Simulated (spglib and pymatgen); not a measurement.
```cif
data_Cu3Pt3
_chemical_formula_sum 'Cu3 Pt3'
_space_group_name_H-M_alt 'R-3m :H'
_space_group_IT_number 166
_space_group_name_Hall '-R 3 2"'
_cell_length_a 2.72459
_cell_length_b 2.72459
_cell_length_c 12.73336
_cell_angle_alpha 90.000
_cell_angle_beta 90.000
_cell_angle_gamma 120.000
loop_
_atom_site_label
_atom_site_type_symbol
_atom_site_symmetry_multiplicity
_atom_site_Wyckoff_symbol
_atom_site_fract_x
_atom_site_fract_y
_atom_site_fract_z
_atom_site_occupancy
Cu1 Cu 3 a 0.00000 0.00000 0.00000 1
Pt1 Pt 3 b 0.00000 0.00000 0.50000 1
```

### Question
Decompose the zone-centre vibrations into irreducible representations and say which are IR or Raman active.

### Answer
Point group -3m, 2 atoms in the primitive cell, 6 modes. Γ = 2A2u + 2Eu. Acoustic: A2u + Eu. IR active: A2u + Eu. Raman active: none. Silent: none. (Labels as in phonopy's character tables, standard setting.)

The structure is the DFT-relaxed one (GGA, GGA+U or r2SCAN) of Materials Project entry mp-644311. Analysis: spglib and pymatgen, 0.01 Å.
